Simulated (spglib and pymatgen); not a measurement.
The cell below is in an arbitrary setting: basis, origin, orientation and order of atoms are not standard.

```
Cs2NaCaF6
1.0
   -0.28244    -3.22622     5.67867
    8.25062    -9.03977    10.32585
    5.52356     3.01109    -1.77740
Ca Cs F Na
1 2 6 1
Cartesian
  0.88948  -2.30237   4.54387
  7.07744  -9.08220  12.28826
  2.95213  -4.56231   7.12534
  5.72094  -3.04766   6.27392
  7.25586  -7.48001   9.44457
  9.83219  -7.58575  11.36228
  9.97102  -5.99987   8.57087
  5.86455  -1.40732   3.38665
  3.05615  -2.93828   4.29035
  5.01479  -6.82225   9.70680
```

Q: Determine the space group and list the independent atoms.

A: Cubic, point group m-3m, Pearson symbol cF40; the primitive cell holds 10 atoms. Sites, in one of the equivalent choices of origin:

Space group Fm-3m (No. 225); a = 9.245 Å, b = 9.245 Å, c = 9.245 Å, α = 90.00°, β = 90.00°, γ = 90.00°

```json
[
 {"atom": "Cs", "site": "8c", "symmetry": "-43m", "x": "0.2500", "y": "0.2500", "z": "0.2500"},
 {"atom": "Na", "site": "4a", "symmetry": "m-3m", "x": "0.0000", "y": "0.0000", "z": "0.0000"},
 {"atom": "Ca", "site": "4b", "symmetry": "m-3m", "x": "0.5000", "y": "0.5000", "z": "0.5000"},
 {"atom": "F", "site": "24e", "symmetry": "4m.m", "x": "0.0000", "y": "0.0000", "z": "0.2542"}
]
```

Structure: Materials Project mp-989572, relaxed with DFT. Worked out with spglib and pymatgen to 0.01 Å.
